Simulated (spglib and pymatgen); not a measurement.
Space group I4₁/acd, origin choice 1 (No. 142); a = 7.5159 Å, b = 7.5159 Å, c = 15.1825 Å, α = 90.00°, β = 90.00°, γ = 90.00°

| atom | site | symmetry | x | y | z |
|---|---|---|---|---|---|
| Ce | 8b | 2.22 | 0.0000 | 0.0000 | 0.2500 |
| B | 32g | 1 | 0.1678 | 0.3560 | 0.1679 |
| Ru | 32g | 1 | 0.1144 | 0.1479 | 0.0613 |

Primitive lattice vectors (Å):
```
-3.7580   3.7580   7.5913
 3.7580  -3.7580   7.5913
 3.7580   3.7580  -7.5913
```

Task: Give the reciprocal lattice vectors (with 2π) and the volume of the Brillouin zone.

Result: rows in 1/Å:
```
0.0000  0.8360  0.4138
0.8360  0.0000  0.4138
0.8360  0.8360  0.0000
```

Zone volume 0.5784 Å⁻³.

Task: How many irreducible k-points remain of a Γ-centred 4×4×4 mesh, with time reversal?

Result: 13 of 64.

Task: Which high-symmetry points and path would a band plot use?

Result: One answer among several that fit: the path of Hinuma et al. (seekpath, lattice type tI2): Γ–X, X–P, P–N, N–Γ, Γ–M, M–S, S_0–Γ, X–R, G–M.

| point | k1 | k2 | k3 |
|---|---|---|---|
| Γ | 0.0000 | 0.0000 | 0.0000 |
| X | 0.0000 | 0.0000 | 0.5000 |
| P | 0.2500 | 0.2500 | 0.2500 |
| N | 0.0000 | 0.5000 | 0.0000 |
| M | 0.5000 | 0.5000 | -0.5000 |
| S | 0.3113 | 0.6887 | -0.3113 |
| S_0 | -0.3113 | 0.3113 | 0.3113 |
| R | -0.1225 | 0.1225 | 0.5000 |
| G | 0.5000 | 0.5000 | -0.1225 |

Structure: Materials Project mp-1201565, relaxed with DFT. By spglib and pymatgen, symprec 0.01 Å.
